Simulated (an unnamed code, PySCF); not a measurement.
Dissociation curve of SMILES FC (CH3F). The C1–F5 bond (C1 also carries H, H, H; F5 carries nothing else) is stretched with both fragments frozen at the PBE0/def2-TZVP optimised geometry.

Methods: RMP2/3-21G = PySCF with restricted MP2 (frozen core)/3-21G; RHF/LANL2DZ = PySCF 2.14.0 with restricted Hartree-Fock/LANL2DZ; UMP2/3-21G = PySCF with unrestricted MP2 (frozen core)/3-21G; MRCISD+Q = FIC MRCISD+Q on CASSCF(2,2)/cc-pVTZ, frozen core in the unnamed code.

Energies relative to the lowest point of each curve near equilibrium, in kcal/mol; the last columns give the difference from MRCISD+Q:

```tsv
R / Å	RMP2/3-21G	RHF/LANL2DZ	UMP2/3-21G	MRCISD+Q	RMP2/3-21G − MRCISD+Q	RHF/LANL2DZ − MRCISD+Q	UMP2/3-21G − MRCISD+Q
1.03	151.2	143.2	151.2	115.4	35.7	27.8	35.7
1.12	73.6	68.2	73.6	51.2	22.4	17.0	22.4
1.19	37.9	34.1	37.9	23.3	14.6	10.8	14.6
1.23	24.2	21.3	24.2	13.3	10.9	8.0	10.9
1.28	12.3	10.3	12.3	5.3	7.0	5.0	7.0
1.32	6.2	4.7	6.2	1.8	4.4	3.0	4.4
1.38	1.2	0.6	1.2	0.0	1.2	0.6	1.2
1.43	0.0	0.0	0.0	1.0	-1.0	-1.0	-1.0
1.46	0.3	0.6	0.3	2.3	-2.0	-1.7	-2.0
1.51	2.2	3.0	2.2	5.7	-3.5	-2.6	-3.5
1.60	8.5	10.3	8.5	13.9	-5.3	-3.6	-5.3
1.71	19.6	22.2	19.6	26.0	-6.4	-3.9	-6.4
1.86	37.2	40.6	52.1	43.6	-6.4	-3.0	8.5
2.07	62.3	66.3	78.0	66.6	-4.3	-0.3	11.5
2.27	83.8	88.3	88.6	84.4	-0.6	3.9	4.3
2.47	101.6	107.4	93.8	97.2	4.4	10.1	-3.4
2.76	120.0	130.1	97.4	107.8	12.1	22.3	-10.4
3.05	129.7	148.0	99.0	112.5	17.2	35.6	-13.4
3.38	131.3	164.0	99.9	114.5	16.8	49.4	-14.6
3.78	123.1	178.5	100.3	115.4	7.7	63.1	-15.1
4.10	111.4	187.3	100.4	115.6	-4.2	71.6	-15.3
4.80	80.0	200.3	100.4	115.8	-35.8	84.5	-15.4
```

RMP2/3-21G is furthest from MRCISD+Q at 4.80 (-35.8 kcal/mol, below); its mean absolute difference over the points is 10.2 kcal/mol.

RHF/LANL2DZ is furthest from MRCISD+Q at 4.80 (84.5 kcal/mol, above); its mean absolute difference over the points is 19.5 kcal/mol.

UMP2/3-21G is furthest from MRCISD+Q at 1.03 (35.7 kcal/mol, above); its mean absolute difference over the points is 10.3 kcal/mol.

The restricted form behind RMP2/3-21G, RHF/LANL2DZ keeps the bonding electrons paired and can't separate into open-shell fragments. The unrestricted determinant behind UMP2/3-21G is spin-contaminated at 1.86 to 4.80 Å (<S²> up to 1.0, against 0.00 for a pure singlet).
